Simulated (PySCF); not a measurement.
Gas-phase reaction: H2S + 3 F = SF + 2 HF

Computed with PySCF and rigid-rotor harmonic-oscillator thermochemistry at 1 bar. 'Table' is the NASA 1993 thermochemical table (part measured, part estimated). † marks an energy on the PBE0/def2-TZVP geometry and frequencies; other levels use their own. CCSD(T) freezes the core. 6-31G* has spherical d functions here. Open shells (unrestricted): F (multiplicity 2, electronic degeneracy 6), SF (multiplicity 2, electronic degeneracy 4); the rest are closed-shell singlets. Spin-orbit splitting is ignored; it lowers the true energy and changes the entropy of F, SF. CCSD(T) isn't extrapolated to the basis-set limit; its ΔH°(298 K) is -634.3 kJ in def2-SVP and -719.0 kJ in def2-TZVPP. The harmonic model lacks anharmonicity and excited electronic states, which grow with temperature; levels with a mode under 35 cm⁻¹ are left out. The table's entry may be an old estimate for SF (not checked at source).

log10 K (1 bar standard state):

```tsv
T (K)	table	CCSD(T)/def2-TZVPP†	HF/6-31G*	PBE/def2-TZVP†
1000	33.2	31.5	10.9	35.3
1200	26.6	25.2	8.0	28.3
1400	21.9	20.7	5.9	23.4
1800	15.6	14.6	3.1	16.7
2500	9.3	8.6	0.4	10.1
```
Ten kJ in ΔG° is worth 0.52 decades in K at 1000 K and 0.21 at 2500 K.
